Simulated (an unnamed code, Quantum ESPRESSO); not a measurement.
An unnamed-code input for a self-consistent single point of BaMg₂As₂ (P1, 5 atoms in the cell) (DFT, LDA (PW92), plane waves, PAW files made with PBE):

Input for the unnamed code:
```yaml
crystal:
  lattice:
    - [4.492980, 0.000000, 0.000000]
    - [-2.246490, 3.891035, 0.000000]
    - [0.000000, 0.000000, 7.770060]
  atoms:
    - { symbol: Ba, position: [-0.003877, -0.010115, -0.004774] }
    - { symbol: Mg, position: [0.677128, 0.341780, 0.376185] }
    - { symbol: Mg, position: [0.334227, 0.666166, 0.626016] }
    - { symbol: As, position: [0.653169, 0.323892, 0.724161] }
    - { symbol: As, position: [0.339353, 0.678277, 0.278412] }
kpoints:
  mp_grid:
    grid: [4, 4, 2]
hamiltonian:
  xc: lda
  pseudopotentials:
    paw: { folder: ./paw }
    kind: paw
scf:
  occupations:
    method: fermi_dirac
    width: 0.0037 Ry
output:
  forces: true
  eigenvalues: true
  stress: true
```

### Question
Write the same calculation as an input for Quantum ESPRESSO.

### Answer
One input that does it (others would too):

```fortran
&control
  calculation = 'scf'
  outdir = './out'
  pseudo_dir = './'
  tprnfor = .true.
  tstress = .true.
/
&system
  ibrav = 0
  nat = 5
  ntyp = 3
  ecutwfc = 40
  ecutrho = 200
  occupations = 'smearing'
  smearing = 'fd'
  degauss = 0.0036749
/
&electrons
  conv_thr = 1e-10
  mixing_beta = 0.4
/
ATOMIC_SPECIES
Ba   137.3270  ba_lda_v1.uspp.F.UPF
Mg    24.3050  mg_lda_v1.4.uspp.F.UPF
As    74.9216  as_lda_v1.uspp.F.UPF
ATOMIC_POSITIONS crystal
Ba   -0.0038770000   -0.0101150000   -0.0047740000
Mg    0.6771280000    0.3417800000    0.3761850000
Mg    0.3342270000    0.6661660000    0.6260160000
As    0.6531690000    0.3238920000    0.7241610000
As    0.3393530000    0.6782770000    0.2784120000
K_POINTS automatic
4 4 2  0 0 0
CELL_PARAMETERS angstrom
   4.4929800000     0.0000000000     0.0000000000
  -2.2464900000     3.8910350000     0.0000000000
   0.0000000000     0.0000000000     7.7700600000
```

Basis, cutoffs, solver keys and any potentials are the target program's own. This input uses DFT, LDA (PZ), plane waves, GBRV 1.5 ultrasoft (LDA) pseudopotentials. LDA parametrisations can differ slightly between programs. The width in Ry is rounded to four decimals.

The starting cell comes from a database of computed structures (which also holds hypothetical and non-ambient phases and stackings), without a prior relaxation at this level. Its atoms were displaced at random from the sites of space group no. 164.
